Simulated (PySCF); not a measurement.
Gas-phase reaction: BCl + H₂ = BH₂Cl

Computed with PySCF (xtb for GFN2) and rigid-rotor harmonic-oscillator thermochemistry at 1 bar. † marks an energy on the PBE0/def2-TZVP geometry and frequencies; other levels use their own. CCSD(T) freezes the core. 6-31G* has spherical d functions here. All species are closed-shell singlets. B3LYP is the form with VWN-RPA correlation. BH₂Cl: computed as isolated molecules; such fragments, hydroxides, amides, oligomers or adducts are transient or little studied in the gas. CCSD(T) isn't extrapolated to the basis-set limit; its ΔH°(298 K) is -258.0 kJ in def2-SVP and -254.3 kJ in def2-TZVPP. The harmonic model lacks anharmonicity and excited electronic states, which grow with temperature; levels with a mode under 35 cm⁻¹ are left out.

ΔH° and ΔS° at 298 K: B3LYP/6-31G* -286 kJ, -109 J/K; BLYP/def2-TZVP† -256 kJ, -109 J/K; CCSD(T)/def2-SVP† -258 kJ, -109 J/K; GFN2-xTB -352 kJ, -108 J/K; HF/6-31G* -288 kJ, -109 J/K.

Question: With the heat capacities included, give log10 K (1 bar) at 600, 800, 1000, 1400, 1600 K from B3LYP/6-31G*, BLYP/def2-TZVP†, CCSD(T)/def2-SVP†, GFN2-xTB, HF/6-31G*.

Answer: 
| T (K) | B3LYP/6-31G* | BLYP/def2-TZVP† | CCSD(T)/def2-SVP† | GFN2-xTB | HF/6-31G* |
|---|---|---|---|---|---|
| 600 | 19.0 | 16.4 | 16.6 | 24.8 | 19.2 |
| 800 | 12.7 | 10.8 | 10.9 | 17.1 | 12.8 |
| 1000 | 8.9 | 7.3 | 7.4 | 12.4 | 9.0 |
| 1400 | 4.5 | 3.4 | 3.5 | 7.1 | 4.6 |
| 1600 | 3.2 | 2.2 | 2.3 | 5.5 | 3.2 |
